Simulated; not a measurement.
**A defect in a wire: armchair SiC nanoribbon (N = 5, F edges), one dangling bond (cap atom taken away)**

Wanted: the relaxed defect and the transmission past it, beside the channels of the perfect wire.

Main program and level: unnamed code; DFT PBE, plane waves, PAW; relaxation of a wire's period, in the first sound run; inputs show where later runs differ.

Most raw output is cut from this account.

### Step 1. Starting point

The cell holds 14 atoms: 5 Si, 5 C and 4 F. Its edges and angles: a = 16.111 Å, b = 7.000 Å, c = 5.370 Å, α = 90.0°, β = 90.0°, γ = 90.0°. Vacuum lies along a and b. The structure's axis is c.

### Step 2. The relaxed wire

Band widths follow the bond lengths, so the wire is relaxed first. The atoms and the third cell vector are free; the box across stays fixed as vacuum. A Fermi-Dirac smearing is set since the result may be a metal. The pressure printed is a third of the stress's trace over the whole box, vacuum included; only the stress along the axis is relaxed.

File input.yaml:

```yaml
crystal:
  lattice:
    - [16.111, 0.0, 0.0]
    - [0.0, 7.0, 0.0]
    - [0.0, 0.0, 5.37]
  atoms:
    - { symbol: Si, position: [0.307549046, 0.5, 0.0] }
    - { symbol: Si, position: [0.49998719, 0.5, 0.0] }
    - { symbol: Si, position: [0.692425335, 0.5, 0.0] }
    - { symbol: C, position: [0.307549046, 0.5, 0.333333333] }
    - { symbol: C, position: [0.49998719, 0.5, 0.333333333] }
    - { symbol: C, position: [0.692425335, 0.5, 0.333333333] }
    - { symbol: F, position: [0.236056663, 0.5, 0.45716946] }
    - { symbol: F, position: [0.763917718, 0.5, 0.45716946] }
    - { symbol: Si, position: [0.403768118, 0.5, 0.5] }
    - { symbol: Si, position: [0.596206263, 0.5, 0.5] }
    - { symbol: C, position: [0.403768118, 0.5, 0.833333333] }
    - { symbol: C, position: [0.596206263, 0.5, 0.833333333] }
    - { symbol: F, position: [0.217242878, 0.5, 0.843575419] }
    - { symbol: F, position: [0.782731503, 0.5, 0.843575419] }
kpoints:
  mp_grid: { grid: [1, 1, 15] }
scf:
  occupations: { method: fermi_dirac, width: 0.05 }
hamiltonian:
  xc: pbe
relax:
  cell: { fix: [a, b, alpha, beta, gamma] }
  max_steps: 60
```

Launch:

```console
$ dft run input.yaml --threads 8 --pin off --max-ram 16384MiB --backend cpu --events-out ev --progress --plain --runs-dir out
```

It took 22 s on 8 threads of Arm Neoverse V2, shared host; peak memory 1.4 GiB; 2.7 min of CPU time.

Relaxation path:

```
step  energy less that of the first step (eV)  largest force component (eV/Å)  pressure (GPa)  volume (Å³)
   1                                   0.0000                          2.9813            0.26       605.61
   2                                  -0.8264                          1.3802           -0.20       617.15
   3                                  -0.9439                          0.9373           -0.08       618.17
   4                                  -1.0424                          0.1036            0.12       620.93
   5                                  -1.0434                          0.0134            0.07       620.76
   6                                  -1.0434                          0.0032            0.07       620.78
  7*                                  -1.0597                          0.0031            0.12       620.78
   8                                  -1.0594                          0.0064            0.08       621.36
  9*                                  -1.0600                          0.0064            0.08       621.36
```

Relaxation steps marked * repeat the geometry before them on a plane-wave basis chosen anew for their cell, so energy and pressure can jump there.

Forces are held to the 4 operations that the run works with; a distortion that breaks them can't arise in this run.

```
cell as run  before  after  change
      c (Å)   5.370  5.510  +2.6 %
```

The atoms that moved most (Å, along periodic axes as changes of fractional coordinates times the final cell, across vacuum about the mean position):

```
atom      dx     dy      dz  length
 F14  -0.105  0.000   0.262   0.283
 F13   0.105  0.000   0.262   0.283
  F7  -0.032  0.000  -0.153   0.156
  F8   0.032  0.000  -0.153   0.156
 Si3  -0.109  0.000   0.029   0.113
 Si1   0.109  0.000   0.029   0.113
  C6  -0.065  0.000  -0.045   0.079
  C4   0.065  0.000  -0.045   0.079
```

Numbers from this step:

```yaml
cell_length_along_the_wire: 5.510 Å
```

The cell's length comes to 5.510 Å with spin left out.

### Step 3. The perfect wire

This step: DFT PBE, plane waves, PAW; channels and complex bands of a perfect wire.

At the relaxed period the Bloch states of the perfect wire are found at each energy: those that move forward count the open channels, and those that decay describe how a disturbance dies away inside the wire itself. An energy step of 0.035 eV is under the 0.039 eV that the program asks for its thermal average at 300 K.

File input.yaml:

```yaml
crystal:
  lattice:
    - [16.111, 0.0, 0.0]
    - [0.0, 7.0, 0.0]
    - [0.0, 0.0, 5.5096411111]
  atoms:
    - { symbol: Si, position: [0.314329547, 0.5, 0.005341728] }
    - { symbol: Si, position: [0.49998719, 0.5, 0.997053893] }
    - { symbol: Si, position: [0.685644834, 0.5, 0.005341728] }
    - { symbol: C, position: [0.311601389, 0.5, 0.32511941] }
    - { symbol: C, position: [0.49998719, 0.5, 0.323788591] }
    - { symbol: C, position: [0.688372992, 0.5, 0.32511941] }
    - { symbol: F, position: [0.234048289, 0.5, 0.429465634] }
    - { symbol: F, position: [0.765926092, 0.5, 0.429465634] }
    - { symbol: Si, position: [0.405374557, 0.5, 0.497458501] }
    - { symbol: Si, position: [0.594599823, 0.5, 0.497458501] }
    - { symbol: C, position: [0.404946473, 0.5, 0.825111194] }
    - { symbol: C, position: [0.595027908, 0.5, 0.825111194] }
    - { symbol: F, position: [0.223785117, 0.5, 0.891160502] }
    - { symbol: F, position: [0.776189263, 0.5, 0.891160502] }
kpoints:
  mp_grid: { grid: [1, 1, 15] }
scf:
  occupations: { method: fermi_dirac, width: 0.05 }
hamiltonian:
  xc: pbe
output:
  transmission:
    e_range: [-1.26, 1.26]
    de: 0.035
    kmesh: [1, 1]
    reduced_basis: true
    leads: [[0, 0]]
basis:
  ecutwfc: "350 eV"
```

Elapsed: 2.6 min, on 8 threads; peak memory 2.4 GiB; 14 min of CPU time.

Numbers from this step:

```
channels at the energy nearest the Fermi level, one spin        : 0
conductance of the lead as this run defines it                  : 2.01e-16 G₀
slowest decay in the lead at the energy nearest the Fermi level : 0.1957 Å⁻¹
band gap                                                        : 1.901 eV
```

Table of open channels of the lead, one spin by energy, zero at the Fermi level:

energy (eV), open channels of the lead, one spin and a bar:
```
    -1.26       1.00 ###############
    -1.19       1.00 ###############
    -1.12       1.00 ###############
    -1.05       1.00 ###############
    -0.98       1.00 ###############
    -0.91       0.00 
    -0.84       0.00 
    -0.77       0.00 
    -0.70       0.00 
    -0.63       0.00 
    -0.59       0.00 
    -0.53       0.00 
    -0.46       0.00 
    -0.39       0.00 
    -0.32       0.00 
    -0.24       0.00 
    -0.17       0.00 
    -0.10       0.00 
    -0.04       0.00 
     0.00       0.00 
     0.04       0.00 
     0.10       0.00 
     0.17       0.00 
     0.24       0.00 
     0.32       0.00 
     0.39       0.00 
     0.46       0.00 
     0.53       0.00 
     0.59       0.00 
     0.63       0.00 
     0.70       0.00 
     0.77       0.00 
     0.84       0.00 
     0.91       0.00 
     0.98       1.00 ###############
     1.05       1.00 ###############
     1.12       1.00 ###############
     1.19       1.00 ###############
     1.26       2.00 ##############################
```

The slowest values at each energy, most degenerate partners merged, listed up to 1.5 1/Å. Table of Im kz of the slowest decaying states by energy, zero at the Fermi level:

```
energy (eV)  decay 1 (Å⁻¹)  decay 2 (Å⁻¹)  decay 3 (Å⁻¹)  decay 4 (Å⁻¹)
      -1.26          0.145          0.301          0.392          0.399
      -1.16          0.171          0.371          0.393          0.402
      -1.05          0.186          0.394          0.404          0.413
      -0.94         0.0443          0.196          0.395          0.406
      -0.84          0.112          0.202          0.396          0.408
      -0.77          0.137          0.205          0.396          0.408
      -0.67          0.164          0.208          0.395          0.409
      -0.56          0.185          0.210          0.395          0.410
      -0.46          0.200          0.210          0.394          0.409
      -0.35          0.209          0.212          0.392          0.409
      -0.24          0.206          0.221          0.390          0.408
      -0.14          0.203          0.227          0.388          0.406
      -0.04          0.198          0.231          0.385          0.405
       0.00          0.196          0.232          0.384          0.404
       0.04          0.194          0.232          0.383          0.403
       0.14          0.186          0.233          0.380          0.401
       0.24          0.178          0.231          0.376          0.398
       0.35          0.167          0.227          0.372          0.394
       0.46          0.155          0.221          0.367          0.390
       0.56          0.140          0.212          0.361          0.385
       0.67          0.122          0.201          0.355          0.377
       0.77         0.0979          0.186          0.349          0.364
       0.84         0.0766          0.173          0.344          0.354
       0.94          0.150          0.336          0.337          0.363
       1.05          0.117          0.317          0.328          0.356
       1.16         0.0618          0.292          0.318          0.334
       1.26          0.257          0.306          0.308          0.337
```

By hand: a barrier of this wire, of length L, would pass T ∝ exp(−2κL) at this energy; with κ = 0.196 Å⁻¹ one decade takes ln 10 / (2κ) = 5.88 Å.

At the computed energy nearest the Fermi level there are 0 channels a spin, and the thermal average gives 2.0e-16 G₀; the gap is 1.90 eV.

### Step 4. Relaxing the junction

This step: DFT PBE, plane waves, PAW; relaxation of a junction in a wire, ends held.

System of this step: armchair SiC nanoribbon (N = 5, F edges), one dangling bond (cap atom taken away). The cell holds 97 atoms: 35 Si, 35 C and 27 F. Cell: a = 16.111 Å, b = 7.000 Å, c = 38.567 Å, α = 90.0°, β = 90.0°, γ = 90.0°. Regions: held atoms, 56 atoms (20 Si, 20 C and 16 F); free atoms, 41 atoms (15 Si, 15 C and 11 F). Vacuum lies along a and b. The structure's axis is c.

41 atoms at the defect are free to relax, while 56 stay where the perfect wire has them, so that the ends still repeat as a lead. The cutoff is set under the files' recommended one to save time.

File input.yaml:

```yaml
crystal:
  lattice:
    - [16.111, 0.0, 0.0]
    - [0.0, 7.0, 0.0]
    - [0.0, 0.0, 38.5674877779]
  atoms:
    - { symbol: Si, position: [0.314329547, 0.5, 0.000763104] }
    - { symbol: Si, position: [0.49998719, 0.5, 0.999579128] }
    - { symbol: Si, position: [0.685644834, 0.5, 0.000763104] }
    - { symbol: C, position: [0.311601389, 0.5, 0.04644563] }
    - { symbol: C, position: [0.49998719, 0.5, 0.046255513] }
    - { symbol: C, position: [0.688372992, 0.5, 0.04644563] }
    - { symbol: F, position: [0.234048289, 0.5, 0.061352233] }
    - { symbol: F, position: [0.765926092, 0.5, 0.061352233] }
    - { symbol: Si, position: [0.405374557, 0.5, 0.0710655] }
    - { symbol: Si, position: [0.594599823, 0.5, 0.0710655] }
    - { symbol: C, position: [0.404946473, 0.5, 0.117873028] }
    - { symbol: C, position: [0.595027908, 0.5, 0.117873028] }
    - { symbol: F, position: [0.223785117, 0.5, 0.127308643] }
    - { symbol: F, position: [0.776189263, 0.5, 0.127308643] }
    - { symbol: Si, position: [0.314329547, 0.5, 0.143620247] }
    - { symbol: Si, position: [0.49998719, 0.5, 0.14243627] }
    - { symbol: Si, position: [0.685644834, 0.5, 0.143620247] }
    - { symbol: C, position: [0.311601389, 0.5, 0.189302773] }
    - { symbol: C, position: [0.49998719, 0.5, 0.189112656] }
    - { symbol: C, position: [0.688372992, 0.5, 0.189302773] }
    - { symbol: F, position: [0.234048289, 0.5, 0.204209376] }
    - { symbol: F, position: [0.765926092, 0.5, 0.204209376] }
    - { symbol: Si, position: [0.405374557, 0.5, 0.213922643] }
    - { symbol: Si, position: [0.594599823, 0.5, 0.213922643] }
    - { symbol: C, position: [0.404946473, 0.5, 0.260730171] }
    - { symbol: C, position: [0.595027908, 0.5, 0.260730171] }
    - { symbol: F, position: [0.223785117, 0.5, 0.270165786] }
    - { symbol: F, position: [0.776189263, 0.5, 0.270165786] }
    - { symbol: Si, position: [0.314329547, 0.5, 0.28647739] }
    - { symbol: Si, position: [0.49998719, 0.5, 0.285293413] }
[... 61 atom lines left out ...]
    - { symbol: Si, position: [0.405374557, 0.5, 0.928208357] }
    - { symbol: Si, position: [0.594599823, 0.5, 0.928208357] }
    - { symbol: C, position: [0.404946473, 0.5, 0.975015885] }
    - { symbol: C, position: [0.595027908, 0.5, 0.975015885] }
    - { symbol: F, position: [0.223785117, 0.5, 0.9844515] }
    - { symbol: F, position: [0.776189263, 0.5, 0.9844515] }
magnetization:
  spin_polarized: true
kpoints:
  mp_grid: { grid: [1, 1, 1] }
scf:
  occupations: { method: fermi_dirac, width: 0.1 }
hamiltonian:
  xc: pbe
relax:
  constraints:
    - { sites: [0, 1, 2, 3, 4, 5, 6, 7, 8, 9, 10, 11, 12, 13, 14, 15, 16, 17, 18, 19, 20, 21, 22, 23, 24, 25, 26, 27, 69, 70, 71, 72, 73, 74, 75, 76, 77, 78, 79, 80, 81, 82, 83, 84, 85, 86, 87, 88, 89, 90, 91, 92, 93, 94, 95, 96] }
  f_tol: 0.06
  max_steps: 35
basis:
  ecutwfc: "350 eV"
```

Wall time 97 s (8 threads); peak memory 5.7 GiB; 13 min of CPU time.

Relaxation path:

```
step  energy less that of the first step (eV)  largest force component (eV/Å)
   1                                   0.0000                          0.7599
   2                                  -0.0550                          0.4388
   3                                  -0.0782                          0.0597
   4                                  -0.0782                          0.0597
```

Forces are held to the 2 operations that the run works with; a distortion that breaks them can't arise in this run.

The atoms that moved most (Å):

```
atom      dx     dy      dz  length
 F35   0.067  0.000   0.122   0.139
Si42  -0.052  0.000  -0.109   0.121
 C45  -0.013  0.000  -0.075   0.076
Si50  -0.015  0.000  -0.047   0.049
 F48   0.000  0.000  -0.047   0.047
 C39   0.045  0.000  -0.011   0.046
Si37   0.046  0.000  -0.001   0.046
 C32   0.028  0.000   0.022   0.036
```

Numbers from this step:

- energy at zero smearing: -52816.8872 eV
- total moment: 0.9254 μB
- absolute moment: 1.025 μB

Site moment by element, in μB:

```
element  atoms   mean  spread (r.m.s.)   least  largest
     Si     35  0.004            0.020   0.000    0.119
      C     35  0.003            0.009  -0.004    0.045
      F     27  0.000            0.002   0.000    0.010
```

The atoms farthest from the mean of their element:

```
atom        x, y, z (Å)  site moment (μB)
Si42  5.01, 3.50, 16.45             0.119
 C39  6.57, 3.50, 15.55             0.045
 C45  5.01, 3.50, 18.25             0.033
 F35  3.84, 3.50, 13.51             0.010
 C46  8.06, 3.50, 18.30            -0.004
 C52  6.52, 3.50, 21.04             0.009
 C40  9.62, 3.50, 15.56             0.007
Si50  6.52, 3.50, 19.22             0.008
```

The largest force component on a free atom ends at 0.060 eV/Å, under the limit of 0.06. 

[end of part 1 of 2]

[Logs are printed without paths, hosts, clocks, repeated set-up lines and the standing remarks that a program may print on its own settings, such as how far it seeks lower states.]

[Hosts, paths, dates, database ids (printed as entryN), source tags and the programs' standing remarks are cut or masked in the printed files.]
